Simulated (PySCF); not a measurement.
Ligands exchanged one at a time, Ga N(CH3)2-I. Gas-phase values, no solvent. One relaxed conformer stands for each flexible species; it need not be the lowest. Strings in code marks are SMILES.

The S1 excitation (TDA) from two functionals at the same geometries (PBE0-D3(BJ)/def2-SVP), both in PySCF: PBE-D3(BJ)/def2-TZVP and PBE0-D3(BJ)/def2-TZVP. Excitations are Tamm–Dancoff values on a coarser integration grid. The basis has no diffuse functions, so Rydberg states are missing or too high.

```csv
species,PBE0-D3(BJ)/def2-TZVP (eV)
0 of 3 N(CH3)2 replaced by I,4.85
"1 of 3 N(CH3)2 replaced by I (`[N]([Ga]([I])[N](C)C)(C)C` (C–N–Ga–I torsion -16°, I–Ga–N–C torsion 161°))",4.33
2 of 3 N(CH3)2 replaced by I,3.99
3 of 3 N(CH3)2 replaced by I (`[Ga]([I])([I])[I]`),4.08
```

Q: What does PBE-D3(BJ)/def2-TZVP give for each?

A: 
- 0 of 3 N(CH3)2 replaced by I: 4.10
- 1 of 3 N(CH3)2 replaced by I (`[N]([Ga]([I])[N](C)C)(C)C` (C–N–Ga–I torsion -16°, I–Ga–N–C torsion 161°)): 3.59
- 2 of 3 N(CH3)2 replaced by I: 3.27
- 3 of 3 N(CH3)2 replaced by I (`[Ga]([I])([I])[I]`): 3.48
Over these rows, drawn at random from the members with no instability flagged (it was tested for open shells, ions and some series alone), PBE minus PBE0-D3(BJ): mean -0.70 eV, from -0.75 eV to -0.60 eV.
